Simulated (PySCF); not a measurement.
Gas-phase reaction: 2 CH2ClF + 2 C2HF5 → 3 CF4 + 2 CH2 + CH2Cl2

Computed with PySCF (xtb for GFN2) and rigid-rotor harmonic-oscillator thermochemistry at 1 bar. † marks an energy on the PBE0/def2-TZVP geometry and frequencies; other levels use their own. CCSD(T) freezes the core. Open shells (unrestricted): CH2 (multiplicity 3); the rest are closed-shell singlets. GFN2 has no spin-polarisation term. B3LYP is the form with VWN-RPA correlation. CCSD(T) isn't extrapolated to the basis-set limit. The harmonic model lacks anharmonicity and excited electronic states, which grow with temperature; levels with a mode under 35 cm⁻¹ are left out. Internal rotation in C2HF5 is treated as a harmonic vibration of one conformer, which makes the entropy rough.

ΔH° and ΔS° at 298 K: B3LYP/def2-TZVP† 634 kJ, 250 J/K; BLYP/def2-TZVP† 644 kJ, 250 J/K; CCSD(T)/def2-SVP† 561 kJ, 250 J/K; GFN2-xTB 968 kJ, 238 J/K; HF/def2-TZVP† 343 kJ, 250 J/K.

With the heat capacities included, give log10 K (1 bar) at 800, 1000, 1200, 1400, 2000 K from B3LYP/def2-TZVP†, BLYP/def2-TZVP†, CCSD(T)/def2-SVP†, GFN2-xTB, HF/def2-TZVP†.


```json
[
 {"T (K)": "800", "B3LYP/def2-TZVP†": "-28.1", "BLYP/def2-TZVP†": "-28.8", "CCSD(T)/def2-SVP†": "-23.3", "GFN2-xTB": "-50.5", "HF/def2-TZVP†": "-9.1"},
 {"T (K)": "1000", "B3LYP/def2-TZVP†": "-19.8", "BLYP/def2-TZVP†": "-20.3", "CCSD(T)/def2-SVP†": "-16.0", "GFN2-xTB": "-37.9", "HF/def2-TZVP†": "-4.6"},
 {"T (K)": "1200", "B3LYP/def2-TZVP†": "-14.3", "BLYP/def2-TZVP†": "-14.7", "CCSD(T)/def2-SVP†": "-11.1", "GFN2-xTB": "-29.5", "HF/def2-TZVP†": "-1.6"},
 {"T (K)": "1400", "B3LYP/def2-TZVP†": "-10.4", "BLYP/def2-TZVP†": "-10.8", "CCSD(T)/def2-SVP†": "-7.7", "GFN2-xTB": "-23.5", "HF/def2-TZVP†": "0.5"},
 {"T (K)": "2000", "B3LYP/def2-TZVP†": "-3.4", "BLYP/def2-TZVP†": "-3.7", "CCSD(T)/def2-SVP†": "-1.6", "GFN2-xTB": "-12.9", "HF/def2-TZVP†": "4.1"}
]
```
